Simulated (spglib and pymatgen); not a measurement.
Space group P6₃/mmc (No. 194); a = 8.263 Å, b = 8.263 Å, c = 5.196 Å, α = 90.00°, β = 90.00°, γ = 120.00°

```
atom  site  symmetry       x       y       z
----  ----  --------  ------  ------  ------
Rb      2d      -6m2  0.6667  0.3333  0.2500
Tl      6h       mm2  0.1358  0.2716  0.2500
```

Problem. Do the factor-group analysis of the Γ-point phonons.

Solution. Point group 6/mmm, 8 atoms in the primitive cell, 24 modes. Γ = A1g + A2g + 2B1g + E1g + 3E2g + 2A2u + B1u + B2u + 3E1u + E2u. Acoustic: A2u + E1u. IR active: A2u + 2E1u. Raman active: A1g + E1g + 3E2g. Silent: A2g + 2B1g + B1u + B2u + E2u. (Labels as in phonopy's character tables, standard setting.)

Coordinates from mp-867797 of the Materials Project (computed, not measured). Worked out with spglib and pymatgen to 0.01 Å.
